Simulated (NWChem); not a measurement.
System: C6H13, doublet; SMILES C([CH]CCC)C

Here is an NWChem input.

```
start job
memory heap 200 mb stack 900 mb global 1100 mb
geometry units angstroms noautosym nocenter noautoz
  C      0.870071    -2.390082    -0.232942
  C     -0.550297    -1.893276     0.063651
  C     -0.606776    -0.471606     0.509528
  C     -0.827697     0.653800    -0.440206
  C     -0.311900     2.007994     0.044096
  C      1.202775     2.075964     0.169989
  H      1.344241    -1.788965    -1.024774
  H      1.508990    -2.320807     0.661187
  H      0.865274    -3.440722    -0.564554
  H     -1.166305    -2.020098    -0.845481
  H     -1.000093    -2.547455     0.830951
  H     -0.500498    -0.245209     1.577072
  H     -0.368049     0.411443    -1.418846
  H     -1.913754     0.744652    -0.661269
  H     -0.776838     2.237441     1.019495
  H     -0.660828     2.794477    -0.646110
  H      1.582190     1.314747     0.870019
  H      1.690662     1.897859    -0.802329
  H      1.535715     3.060388     0.533294
end
basis spherical
  C library def2-svp
  H library def2-svp
end
dft
  odft
  mult 2
  xc b3lyp
  iterations 150
end
cosmo
  do_cosmo_smd true
  solvent hexane
end
task dft energy
```

Coordinates come from a PBE0/def2-SVP, spin-unrestricted optimisation. No frequency run checked for a minimum. No stability test was run on the SCF state. B3LYP is NWChem's, with the RPA form of VWN correlation. Solvent: n-hexane.

Level: B3LYP/def2-SVP with SMD (1 M gas to 1 M solution), gas-phase geometry. Reactions with the solvent are ignored.

Give the results of this calculation. (B3LYP/def2-SVP, spin-unrestricted, SMD on the gas-phase geometry.) Quantities: solvation free energy (kcal/mol); cavity-dispersion-structure term (kcal/mol); dipole in solution (D).


| Item | Value |
|---|---|
| solvation free energy (kcal/mol) | -3.9 |
| cavity-dispersion-structure term (kcal/mol) | -3.5 |
| dipole in solution (D) | 0.16 |
